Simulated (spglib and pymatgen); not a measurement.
# LiErGe: a form to analyse

```
CELL_PARAMETERS angstrom
      6.97215     0.00000     0.00000
     -3.48607     6.03806     0.00000
      0.00000     0.00000     4.19522
ATOMIC_POSITIONS crystal
  Li 0.23306 0.00000 0.50000
  Li 0.76694 0.76694 0.50000
  Li 0.00000 0.23306 0.50000
  Er 0.00000 0.57558 0.00000
  Er 0.57558 0.00000 0.00000
  Er 0.42442 0.42442 0.00000
  Ge 0.33333 0.66667 0.50000
  Ge 0.66667 0.33333 0.50000
  Ge 0.00000 0.00000 0.00000
```

Question: Give the reciprocal lattice vectors (with 2π) and the volume of the Brillouin zone.

Answer: rows in 1/Å:
```
0.9012  0.5203  0.0000
0.0000  1.0406  0.0000
0.0000  0.0000  1.4977
```

Zone volume 1.404 Å⁻³.

Question: How many irreducible k-points remain of a Γ-centred 7×7×10 mesh, with time reversal?

Answer: 48 of 490.

Question: Which high-symmetry points and path would a band plot use?

Answer: Several could match; the one computed here: the path of Hinuma et al. (seekpath, lattice type hP2): Γ–M, M–K, K–Γ, Γ–A, A–L, L–H, H–A, L–M, H–K.

```
point      k1      k2      k3
-----  ------  ------  ------
Γ      0.0000  0.0000  0.0000
M      0.5000  0.0000  0.0000
K      0.3333  0.3333  0.0000
A      0.0000  0.0000  0.5000
L      0.5000  0.0000  0.5000
H      0.3333  0.3333  0.5000
```

Structure: Materials Project mp-13474, relaxed with DFT. (spglib and pymatgen; tolerance 0.01 Å.)
